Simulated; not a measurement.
## Moving the knobs of a GW run on ZrSi2N4 (monolayer)

A base run on ZrSi2N4 (monolayer), then changed inputs.

Program: an electronic-structure code. Level of theory: G0W0 on PBEsol, plane waves, PAW; PAW set soft_1. Results are calculated unless marked as measured.

### 1. Starting point

The cell holds 7 atoms: 1 Zr, 4 N and 2 Si. Its edges and angles: a = 3.034 Å, b = 3.034 Å, c = 37.000 Å, α = 90.0°, β = 90.0°, γ = 120.0°. Vacuum lies along c.

Structure file:

```cif
data_structure
_symmetry_space_group_name_H-M 'P 1'
_symmetry_Int_Tables_number 1
_cell_length_a 3.0336
_cell_length_b 3.0336
_cell_length_c 37.0000
_cell_angle_alpha 90.000
_cell_angle_beta 90.000
_cell_angle_gamma 120.000
_cell_volume 294.89
loop_
_atom_site_label
_atom_site_type_symbol
_atom_site_fract_x
_atom_site_fract_y
_atom_site_fract_z
_atom_site_occupancy
Zr1 Zr 0.00000 0.00000 0.50000 1
N2 N 0.33333 0.66667 0.53340 1
N3 N 0.66667 0.33333 0.46660 1
Si4 Si 0.33333 0.66667 0.58050 1
Si5 Si 0.66667 0.33333 0.41950 1
N6 N 0.66667 0.33333 0.59334 1
N7 N 0.33333 0.66667 0.40666 1
```

The structure was relaxed with PBEsol. The runs that relaxed it are not among those shown. The Coulomb interaction is cut off across the vacuum.

### 2. The base run: 6×6×1 mesh, 163 empty bands, screening to 39 eV, PAW set soft_1 files

Now the one-shot GW correction: screening in the RPA, then the self-energy of the levels asked for. This step takes PAW set soft_1 files.

Input file input.yaml:

```yaml
crystal:
  lattice:
    - [3.0336477114, 0.0, 0.0]
    - [-1.5168238557, 2.6272159842, 0.0]
    - [0.0, 0.0, 37.0]
  atoms:
    - { symbol: Zr, position: [0.0, 0.0, 0.5] }
    - { symbol: "N", position: [0.3333333333, 0.6666666667, 0.5333980272] }
    - { symbol: "N", position: [0.6666666667, 0.3333333333, 0.4666019728] }
    - { symbol: Si, position: [0.3333333333, 0.6666666667, 0.580504398] }
    - { symbol: Si, position: [0.6666666667, 0.3333333333, 0.419495602] }
    - { symbol: "N", position: [0.6666666667, 0.3333333333, 0.5933432467] }
    - { symbol: "N", position: [0.3333333333, 0.6666666667, 0.4066567533] }
  periodic: [true, true, false]
kpoints:
  mp_grid: { grid: [6, 6, 1] }
hamiltonian:
  xc: pbesol
  pseudopotentials: { kind: paw, paw: { folder: soft_1 }, xc_functional: pbe }
scf:
  occupations: { method: fixed }
gw:
  n_empty_bands: 163
  ecut_chi: 39.0
  qp_bands: [v2, c2]
  qp_kpoints: band_edges
  screening: { model: contour_deformation }
```

Command:

```
$ dft run input.yaml --threads 8 --pin off --max-ram 17510MiB --backend cpu --events-out ev --progress --plain --runs-dir out
```

Numbers of over 12 decimals in the logs are rounded to 6 here.

Output:

```text
Engine: dft, x86_64-unknown-linux-gnu
Pseudopotentials: kind: paw
Pseudopotential: Zr, paw, valence charge 12, recommended cutoff 420 eV (normal), soft_1/Zr.paw
Pseudopotential: N, paw, valence charge 5, recommended cutoff 420 eV (normal), soft_1/N.paw
Pseudopotential: Si, paw, valence charge 4, recommended cutoff 420 eV (normal), soft_1/Si.paw
Functional definition: PBEsol
  exchange = pbesol_x
  correlation = pbesol_c
Crystal: 7 atoms, lattice volume = 294.892 Å³
Basis set: ecut = 420 eV, 5715 PW (Γ)
Bands: 27, of which v1, the nominal top of the filled ones, is band 20 counted from 1 (19 counted from 0)
Symmetry: 12 space group operations
Space group: P-3m1 (ITA 164), of the structure as read, at distance tolerance 6.7e-5 Å
k-points: 7 of 36
Non-local potential: Zr, projectors of the file, l = 0: 3, l = 1: 2, l = 2: 2, l = 3: 1
Non-local potential: N, projectors of the file, l = 0: 2, l = 1: 2, l = 2: 1
Non-local potential: Si, projectors of the file, l = 0: 2, l = 1: 2, l = 2: 1
PAW form: soft (Blöchl's): semilocal exchange-correlation on the pseudo side does not see the compensation charge
PAW frozen core: Zr, regenerated for the run's functional, and the local potential with it (the file was generated under x = pbe(κ = 0.804, μ = 0.219515), c = pbe(β = 0.066725))
PAW frozen core: N, regenerated for the run's functional, and the local potential with it (the file was generated under x = pbe(κ = 0.804, μ = 0.219515), c = pbe(β = 0.066725))
PAW frozen core: Si, regenerated for the run's functional, and the local potential with it (the file was generated under x = pbe(κ = 0.804, μ = 0.219515), c = pbe(β = 0.066725))
PAW one-centre angular grid: Zr, 590 points (default); XC on 64 Gauss nodes
PAW one-centre angular grid: N, 110 points (default); XC on 64 Gauss nodes
PAW one-centre angular grid: Si, 110 points (default); XC on 64 Gauss nodes
Initial density: superposition of atomic densities (neutral atoms: chi_scale 0, normalization atom)
Initial wavefunctions: pseudopotential atomic-orbital guess
Functional: x = pbesol(κ = 0.804, μ = 0.123457), c = pbesol(β = 0.046)
SCF iter   1: F=—  HF=-6901.466500 eV  |F-HF|=—  |Δ(HF+E_count)|=         —  Δρ=8.82e-2  dr2=2.67e1  ethr=3.10e-3  ⟨swp⟩=7.4  Hψ=1254  notcnv=0  defer=34
preconditioner: auto → Resta (q_TF=auto, 1.956 Å⁻¹)  ε∞=1.7  [insulator: Δε(μ)=2.197 eV  Ē_g=15.193 eV  n_scr=22 (ndim 8)  ℏωp=13.1 eV  f_vac=0.709  ε∞_Penn≈1.7  vacuum switching on, ρ_ref=1.7e-2 e/Å³]
SCF iter   2: F=—  HF=-6894.527065 eV  |F-HF|=—  |Δ(HF+E_count)|=    6.94e0  Δρ=4.23e-2  dr2=5.14e0  ethr=3.10e-3  ⟨swp⟩=5.9  Hψ=790  notcnv=0  defer=29
SCF iter   3: F=—  HF=-6893.679480 eV  |F-HF|=—  |Δ(HF+E_count)|=   8.48e-1  Δρ=1.53e-2  dr2=8.29e-1  ethr=3.10e-3  ⟨swp⟩=4.4  Hψ=520  notcnv=0  defer=33
[...]
bands read: the sum over 183 bands ends inside a degenerate multiplet in 2 slots, whose members it reads at an even weight; the widest, k=0: bands 183 to 184 (counted from 1) at 1/2 each
  gw.qp_kpoints: band_edges: 6 of 7 stored k-points solved, in 1 pass; an edge of the gap read off the rows below is read off those points alone
    valence top: of the k-points left out ik 5 came nearest to being solved in a further pass, in band 20 (counted from 1, as in the quasiparticle table): it holds the edge there only if its correction is more favourable than any solved in that band by at least 0.695 eV; those differ by 0.413 eV
    conduction bottom: of the k-points left out ik 5 came nearest to being solved in a further pass, in band 21 (counted from 1, as in the quasiparticle table): it holds the edge there only if its correction is more favourable than any solved in that band by at least 1.437 eV; those differ by 0.248 eV
  `?` marks the rows in doubt; gw_qp.tsv's column doubts and the gw_qp event give each row's grounds
    ik  band        ε_KS         Σx   Σc(E_QP)       V_xc       Z   E_QP_lin       E_QP  E_QP is
     0    19     -6.3747   -21.2107     3.3804   -18.0017  0.7288    -6.2045    -6.2033  root
     0    20     -6.3747   -21.2107     3.3804   -18.0017  0.7288    -6.2045    -6.2033  root
     0    21     -3.6766   -11.0986    -4.5644   -16.7999  0.7472    -2.4010    -2.5398  root ?
     0    22     -2.8824   -11.3355    -5.0573   -17.6301  0.7331    -1.4400    -1.6451  root ?
     1    19     -7.4683   -20.5793     3.5088   -17.0002  0.7217    -7.5389    -7.5387  root
     1    20     -6.7812   -20.9953     3.3249   -17.8094  0.7263    -6.6431    -6.6422  root
     1    21     -3.8733   -10.8770    -4.4821   -16.5096  0.7448    -2.5790    -2.7228  root ?
     1    22     -2.6392   -11.4279    -4.7386   -17.3631  0.7283    -1.2791    -1.4426  root ?
     2    19     -7.2641   -20.6323     3.6110   -16.8648  0.7204    -7.4218    -7.4206  root
     2    20     -6.9241   -21.2394     3.4565   -17.8895  0.7251    -6.8180    -6.8175  root
     2    21     -5.0187   -10.7109    -3.8119   -15.5590  0.7545    -3.8855    -3.9824  root
     2    22     -2.3702    -7.9921    -4.1689   -13.2211  0.7561    -1.2081    -1.3101  root ?
     3    19     -6.8712   -20.8884     3.6164   -17.1436  0.7241    -7.0003    -6.9995  root
     3    20     -6.7839   -21.3660     3.4883   -17.9858  0.7264    -6.6763    -6.6758  root
     3    21     -5.4725   -10.9376    -3.4150   -15.3287  0.7558    -4.4236    -4.4964  root ?
     3    22     -2.9554    -7.6089    -4.0274   -12.6515  0.7601    -1.8587    -1.9403  root
     4    19     -7.4808   -20.5796     3.6052   -16.8158  0.7170    -7.6406    -7.6393  root
     4    20     -7.3755   -21.3491     3.5982   -17.8128  0.7206    -7.3138    -7.3136  root
     4    21     -3.4852   -11.0173    -4.7396   -16.9310  0.7360    -2.1528    -2.3110  root ?
     4    22     -3.2497   -11.6664    -4.0116   -16.8218  0.7379    -1.9683    -2.1058  root ?
     6    19     -7.3340   -20.9254     3.8058   -16.8779  0.7137    -7.5789    -7.5757  root
     6    20     -7.3340   -20.9254     3.8058   -16.8779  0.7137    -7.5789    -7.5757  root
     6    21     -2.0604   -11.5350    -4.8549   -17.6140  0.7213    -0.6711    -0.8363  root ?
     6    22     -2.0604   -11.5350    -4.8549   -17.6140  0.7213    -0.6711    -0.8363  root ?
[key lines of the parts left out:]
SCF converged after 11 iterations
Free energy (F): -6893.529263 eV
Fermi energy:    -6.374678 eV
```

Run time: 14 s. Hardware: 8 threads of AMD EPYC 7B13 (Zen 3), shared host; peak memory 1.5 GiB.

This step gave:

- bands summed: 183
- plane waves in the screening matrix: 187
- q-points in the mesh: 36
- G0W0 gap on the mesh: 1.707 eV
- k of the valence top: 0, 0, 0
- k of the conduction bottom: 0, -0.5, 0
- starting gap on the mesh: 0.9022 eV
- Z at the valence top: 0.7288
- Z at the conduction bottom: 0.7558
- least direct G0W0 gap on the computed points: 2.179 eV

The gap on the mesh goes from 0.90 eV to 1.71 eV, a correction of +0.80 eV. The program marks an edge row as in doubt. Between the two edge states, bare exchange in place of the xc potential would open the gap by 7.60 eV, and correlation takes back 6.80 eV.

### 3. Variant: frequency model

input.yaml, as its differences from that of step 2:

```diff
@@ -26,2 +26,2 @@
   qp_kpoints: band_edges
-  screening: { model: contour_deformation }
+  screening: { model: godby_needs }
```

Output:

```text
[...]
Crystal: 7 atoms, lattice volume = 294.892 Å³
Basis set: ecut = 420 eV, 5715 PW (Γ)
Bands: 27, of which v1, the nominal top of the filled ones, is band 20 counted from 1 (19 counted from 0)
[... 1 set-up line left out ...]
[...]
k-points: 7 of 36
[...]
SCF iter   1: F=—  HF=-6901.466500 eV  |F-HF|=—  |Δ(HF+E_count)|=         —  Δρ=8.82e-2  dr2=2.67e1  ethr=3.10e-3  ⟨swp⟩=7.4  Hψ=1254  notcnv=0  defer=34
[...]
SCF iter  11: F=-6893.529263 eV  HF=-6893.529263 eV  |F-HF|=2.75e-8  |Δ(HF+E_count)|=   5.49e-8  Δρ=3.13e-6  dr2=3.28e-8  ethr=2.50e-10  ⟨swp⟩=23.1  Hψ=1533  notcnv=0
SCF 1 converged in 11 iterations: F = -6893.529263 eV  dr2 = 3.28e-8
[...]
NSCF: frozen V_eff on 7 k-points
G₀W₀ screening: q 1/7
[... further progress lines ...]
SCF converged after 11 iterations
Free energy (F): -6893.529263 eV
[...]
Internal energy: -6893.529263 eV  (E = F + TS)
E sigma→0 (E₀):  -6893.529263 eV
Fermi energy:    -6.374678 eV
[...]
--- Band table (eV; the first three rows and the last of 7) ---
  k-point 0: bands = [... 16 lower, -8.6644, -7.6903, -6.3747, -6.3747, -3.6766, -2.8824, -2.8824, -2.4282, ... 3 higher]
  k-point 1: bands = [... 16 lower, -8.5315, -7.5605, -7.4683, -6.7812, -3.8733, -2.6392, -2.1574, -1.6428, ... 3 higher]
  k-point 2: bands = [... 16 lower, -8.6471, -7.7812, -7.2641, -6.9241, -5.0187, -2.3702, -1.8577, -1.1325, ... 3 higher]
  k-point 6: bands = [... 16 lower, -9.2190, -7.6444, -7.3340, -7.3340, -2.0604, -2.0604, -1.8611, 0.2024, ... 3 higher]
  ° read free of the cell's end (the report's vacuum.weakly_bound_levels)
--- G₀W₀: ω_p = 29.3103 eV, 36 q-points, 163 empty bands' worth ---
[...]
GN-PPA: 235790/961963 pairs with Re ω̃² < 0 across q-mesh
[...]
0    19     -6.3747   -21.2107     3.4197   -18.0017  0.7913    -6.1643    -6.1639  root
     0    20     -6.3747   -21.2107     3.4197   -18.0017  0.7913    -6.1643    -6.1639  root
     0    21     -3.6766   -11.0986    -4.3524   -16.7999  0.8135    -2.3144    -2.3278  root
     0    22     -2.8824   -11.3355    -4.7272   -17.6301  0.8099    -1.2965    -1.3150  root
     1    19     -7.4683   -20.5793     3.5051   -17.0002  0.7920    -7.5423    -7.5423  root
     1    20     -6.7812   -20.9953     3.3506   -17.8094  0.7916    -6.6168    -6.6165  root
     1    21     -3.8733   -10.8770    -4.2565   -16.5096  0.8133    -2.4845    -2.4972  root
     1    22     -2.6392   -11.4279    -4.4348   -17.3631  0.8083    -1.1221    -1.1389  root
[...]
6    19     -7.3340   -20.9254     3.7769   -16.8779  0.7884    -7.6052    -7.6046  root
     6    20     -7.3340   -20.9254     3.7769   -16.8779  0.7884    -7.6052    -7.6046  root
     6    21     -2.0604   -11.5350    -4.5137   -17.6140  0.8050    -0.4815    -0.4951  root
     6    22     -2.0604   -11.5350    -4.5137   -17.6140  0.8050    -0.4815    -0.4951  root
```

Run time: 13 s. Hardware: 8 threads; peak memory 1.5 GiB.

The G0W0 gap on the mesh is 1.781 eV.

Against the base:

| setting | base | variant |
| --- | --- | --- |
| frequency model | contour deformation | plasmon pole |

| quantity | variant | base |
| --- | --- | --- |
| starting gap on the mesh | 0.902 | 0.902 |
| G0W0 gap on the mesh | 1.781 | 1.707 |
| least direct G0W0 gap on the computed points | 2.264 | 2.179 |
| Z at the valence top | 0.791 | 0.729 |
| Z at the conduction bottom | 0.816 | 0.756 |

### 4. What came out

| Quantity | Value |
| --- | --- |
| base | 1.71 eV, 14 s |
| frequency model | 1.78 eV, 13 s |

**Reading.** Frequency model: the gap moves by +0.07 eV. All runs here use a coarse mesh and modest cutoffs; they test settings and are not final values. Mesh or cutoff lie under what a gap needs, so these runs test behaviour and cost; their gaps are not to be quoted. The mesh in the plane is coarse for a sheet; gap and any exciton binding can still move on denser ones. The many-body steps are scalar-relativistic: spin-orbit coupling is not in them. The program marks a band-edge row as in doubt, so the gap is less sure than its digits.

[Paths, hosts, dates, memory and timing lines, banners, echoed tables and standing remarks are left out of the program output.]

[Logs are printed without paths, hosts, clocks, repeated set-up lines and the standing remarks that a program may print on its own settings, such as how far it seeks lower states.]

[Runs of the session that timed out or met a known fault of the program may be left out.]

[Cells called generated may have been cut or substituted from an entry of the Crystallography Open Database or the Materials Project.]

[Hosts, paths, dates, database ids (printed as entryN), source tags and the programs' standing remarks are cut or masked in the printed files.]
